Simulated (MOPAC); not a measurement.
MOPAC input (PM7):

```
PM7 1SCF CHARGE=-1 GEO-OK AUX(PRECISION=9) THREADS=1
NO3

O    -0.85177100 1   -0.26287000 1   -1.11410600 1
O    -0.78317200 1   -0.24781200 1    0.26779000 1
N     0.38790200 1    0.11808400 1    0.85166700 1
O     1.29552900 1    0.40735900 1    0.10110800 1
```

Output:

```
 *******************************************************************************
 **                                                                           **
 **                              MOPAC v23.2.5                                **
 **                                                                           **
 *******************************************************************************
 ** MOPAC's Digital Object Identifier: https://doi.org/10.5281/zenodo.6511958 **
 **                                                                           **
 ** Please cite the open-source release paper for use of this MOPAC version:  **
 ** J. E. Moussa and J. J. P. Stewart (2026)                                  **
 ** MOPAC: An open-source semiempirical molecular orbital program             **
 ** J. Open Source Softw., 11(119), 8025, https://doi.org/10.21105/joss.08025 **
 *******************************************************************************

                              PM7 CALCULATION RESULTS

 *******************************************************************************
 *  PM7        - The PM7 Hamiltonian to be used
 *  GEO-OK     - OVERRIDE INTERATOMIC DISTANCE AND OTHER SAFETY CHECKS
 *
 *
 *
 *                 CHARGE ON SYSTEM = -1
 *
 *
 *
 *  1SCF       - DO 1 SCF AND THEN STOP
 *  AUX        - OUTPUT AUXILIARY INFORMATION
 *******************************************************************************
PM7 1SCF CHARGE=-1 GEO-OK AUX(PRECISION=9) THREADS=1
 NO3

   ATOM   CHEMICAL          X               Y               Z
  NUMBER   SYMBOL      (ANGSTROMS)     (ANGSTROMS)     (ANGSTROMS)

     1       O         -0.85177100  *  -0.26287000  *  -1.11410600  *
     2       O         -0.78317200  *  -0.24781200  *   0.26779000  *
     3       N          0.38790200  *   0.11808400  *   0.85166700  *
     4       O          1.29552900  *   0.40735900  *   0.10110800  *

          CARTESIAN COORDINATES

    NO.       ATOM           X           Y           Z

     1         O         -0.8518     -0.2629     -1.1141
     2         O         -0.7832     -0.2478      0.2678
     3         N          0.3879      0.1181      0.8517
     4         O          1.2955      0.4074      0.1011

 General Reference for PM7:
 "Optimization of Parameters for Semiempirical Methods VI: More Modifications to the
 NDDO Approximations and Re-optimization of Parameters", J. J. P. Stewart, J. Mol. Mod., 1:32, 19 (2013)
 https://link.springer.com/article/10.1007/s00894-012-1667-x

           Empirical Formula: N O3  =     4 atoms

      MOLECULAR POINT GROUP   :   Cs

      RHF CALCULATION, NO. OF DOUBLY OCCUPIED LEVELS = 12

 -------------------------------------------------------------------------------
 PM7 1SCF CHARGE=-1 GEO-OK AUX(PRECISION=9) THREADS=1
 NO3

     1SCF WAS SPECIFIED, SO BFGS WAS NOT USED
     SCF FIELD WAS ACHIEVED

                              PM7 CALCULATION
                                                       MOPAC v23.2.5 Linux

          FINAL HEAT OF FORMATION =        -17.85406 KCAL/MOL =     -74.70140 KJ/MOL

          COSMO AREA              =         77.47 SQUARE ANGSTROMS
          COSMO VOLUME            =         58.43 CUBIC ANGSTROMS

          IONIZATION POTENTIAL    =          2.881571 EV
          HOMO LUMO ENERGIES (EV) =         -2.882  5.482
          NO. OF FILLED LEVELS    =         12
          MOLECULAR WEIGHT        =         62.0049         POINT GROUP:  Cs

          MOLECULAR DIMENSIONS (Angstroms)

            Atom       Atom       Distance
            O     4    O     1     2.55673
            O     2    O     1     1.18258
            O     4    N     3     0.00000

          SCF CALCULATIONS        =          1

   ATOM   CHEMICAL          X               Y               Z
  NUMBER   SYMBOL      (ANGSTROMS)     (ANGSTROMS)     (ANGSTROMS)

     1       O         -0.85177100  *  -0.26287000  *  -1.11410600  *
     2       O         -0.78317200  *  -0.24781200  *   0.26779000  *
     3       N          0.38790200  *   0.11808400  *   0.85166700  *
     4       O          1.29552900  *   0.40735900  *   0.10110800  *

                             CARTESIAN COORDINATES

   1    O       -0.851771000    -0.262870000    -1.114106000
   2    O       -0.783172000    -0.247812000     0.267790000
   3    N        0.387902000     0.118084000     0.851667000
   4    O        1.295529000     0.407359000     0.101108000

           Empirical Formula: N O3  =     4 atoms

      MOLECULAR POINT GROUP   :   Cs

                  EIGENVALUES
 -28.99876 -23.65835 -19.59529 -17.29511 -12.36905 -10.44396 -10.21143  -7.91906
  -6.38746  -5.22330  -3.29477  -2.88157   5.48161   7.31201   8.86007  10.72367

              NET ATOMIC CHARGES AND DIPOLE CONTRIBUTIONS

  ATOM NO.   TYPE          CHARGE      No. of ELECS.   s-Pop       p-Pop
    1          O          -0.753455        6.7535     1.98653     4.76693
    2          O           0.152596        5.8474     1.95532     3.89208
    3          N          -0.052602        5.0526     1.83640     3.21620
    4          O          -0.346539        6.3465     1.93275     4.41379
 DIPOLE           X         Y         Z       TOTAL
 POINT-CHG.     0.254     0.062     3.845     3.854
 HYBRID         0.162     0.055    -0.895     0.911
 SUM            0.417     0.117     2.950     2.982

          ATOMIC ORBITAL ELECTRON POPULATIONS

     Atom    s        px        py        pz
    1  O   1.98653   1.90228   1.92113   0.94352
    2  O   1.95532   1.19270   1.57989   1.11949
    3  N   1.83640   1.00513   0.98071   1.23036
    4  O   1.93275   1.34901   1.46318   1.60159

 **********************
 *                    *
 * JOB ENDED NORMALLY *
 *                    *
 **********************

 == MOPAC DONE ==
```

The dipole moment of an ion depends on the origin.

The geometry given is a B3LYP-D3(BJ)/def2-TZVP minimum.
